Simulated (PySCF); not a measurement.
Gas-phase reaction: Hg + 2 CCl₄ → HgCl₂ + 2 CCl₃

Method: PySCF energies plus ideal-gas RRHO corrections (1 bar). † marks an energy on the PBE0/def2-TZVP geometry and frequencies. MP2 freezes the core. Open shells (unrestricted): CCl₃ (multiplicity 2); the rest are closed-shell singlets. Hg: scalar-relativistic def2 core potential, no spin-orbit coupling. MP2 isn't extrapolated to the basis-set limit; its ΔH°(298 K) is 214.3 kJ in def2-SVP and 188.7 kJ in def2-TZVPP. The harmonic model lacks anharmonicity and excited electronic states, which grow with temperature; levels with a mode under 35 cm⁻¹ are left out. Soft modes under 120 cm⁻¹ make the harmonic entropy rough for HgCl₂.

ΔH° and ΔS° at 298 K: BLYP/def2-TZVP† 100 kJ, 98 J/K; MP2/def2-SVP† 214 kJ, 98 J/K; MP2/def2-TZVPP† 189 kJ, 98 J/K; PBE0/def2-SVP† 124 kJ, 98 J/K; ωB97M-V/def2-TZVP† 115 kJ, 98 J/K.

Task: With the heat capacities included, give log10 K (1 bar) at 600, 1000, 1600, 1800, 2500 K from BLYP/def2-TZVP†, MP2/def2-SVP†, MP2/def2-TZVPP†, PBE0/def2-SVP†, ωB97M-V/def2-TZVP†.

Result: 
| T (K) | BLYP/def2-TZVP† | MP2/def2-SVP† | MP2/def2-TZVPP† | PBE0/def2-SVP† | ωB97M-V/def2-TZVP† |
|---|---|---|---|---|---|
| 600 | -3.6 | -13.6 | -11.4 | -5.7 | -4.9 |
| 1000 | -0.2 | -6.2 | -4.9 | -1.5 | -1.0 |
| 1600 | 1.6 | -2.1 | -1.3 | 0.8 | 1.1 |
| 1800 | 1.9 | -1.4 | -0.7 | 1.2 | 1.5 |
| 2500 | 2.6 | 0.2 | 0.8 | 2.1 | 2.3 |
